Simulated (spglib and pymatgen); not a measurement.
## ZnF2 in Pbcn

Space group Pbcn (No. 60); a = 4.6814 Å, b = 5.6562 Å, c = 5.1429 Å, α = 90.00°, β = 90.00°, γ = 90.00°

```json
[
 {"atom": "Zn", "site": "4c", "symmetry": ".2.", "x": "0.0000", "y": "0.1626", "z": "0.7500"},
 {"atom": "F", "site": "8d", "symmetry": "1", "x": "0.2315", "y": "0.1115", "z": "0.4194"}
]
```

Problem. Generate every atomic position in the conventional cell.

Solution. 12 atoms, in fractional coordinates:

```csv
atom,x,y,z
Zn,0.0000,0.1626,0.7500
Zn,0.0000,0.8374,0.2500
Zn,0.5000,0.3374,0.2500
Zn,0.5000,0.6626,0.7500
F,0.2315,0.1115,0.4194
F,0.2315,0.8885,0.9194
F,0.2685,0.3885,0.9194
F,0.2685,0.6115,0.4194
F,0.7315,0.3885,0.5806
F,0.7315,0.6115,0.0806
F,0.7685,0.1115,0.0806
F,0.7685,0.8885,0.5806
```

The structure is the DFT-relaxed one (GGA, GGA+U or r2SCAN) of Materials Project entry mp-7709. Analysis: spglib and pymatgen, 0.01 Å.
